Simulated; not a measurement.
Bond stretch in B₂, triplet.

Computed with: MRCISD+Q = FIC MRCISD+Q on CASSCF(6,8)/cc-pVTZ, frozen core; NEVPT4(SD) = FIC NEVPT4(SD) on CASSCF(6,8)/cc-pVTZ, frozen core; NEVPT2 = SC NEVPT2 on CASSCF(6,8)/cc-pVTZ, frozen core; ROCCSD(T) = CCSD(T) on ROHF/cc-pVTZ, frozen core; ROMP2 = MP2 on ROHF/cc-pVTZ, frozen core run with an electronic-structure code.

Energies are in kcal/mol, each relative to the lowest point of its own curve between 1.32 and 1.82 Å, where full CI is lowest.

| R / Å | MRCISD+Q | NEVPT4(SD) | NEVPT2 | ROCCSD(T) | ROMP2 |
|---|---|---|---|---|---|
| 1.21 | 79.1 | 79.2 | 80.4 | 99.5 | 87.9 |
| 1.32 | 33.4 | 33.5 | 34.3 | 56.2 | 44.7 |
| 1.40 | 14.9 | 14.9 | 15.5 | 39.7 | 28.6 |
| 1.47 | 5.7 | 5.7 | 6.1 | 19.8 | 17.9 |
| 1.51 | 2.6 | 2.6 | 2.9 | 14.2 | 14.3 |
| 1.60 | 0.0 | 0.0 | 0.0 | 4.9 | 5.0 |
| 1.65 | 0.5 | 0.5 | 0.3 | 2.1 | 2.1 |
| 1.70 | 1.9 | 1.9 | 1.7 | 0.5 | 0.5 |
| 1.74 | 3.6 | 3.6 | 3.3 | 0.0 | 0.0 |
| 1.82 | 8.1 | 8.0 | 7.6 | 0.5 | 0.4 |

At the longest distance, 1.82 Å, MRCISD+Q lies highest above its minimum (8.1 kcal/mol) and ROMP2 lowest (0.4 kcal/mol).

The scan ran from 1.21 to 5.68 Å; beyond the distances shown full CI changes its symmetry label. The T1 diagnostic of CCSD on the restricted reference of ROCCSD(T), ROMP2 exceeds 0.045 at 1.47 to 1.82 Å. At the minimum ROCCSD(T) lies far from FCI: another state is possible.
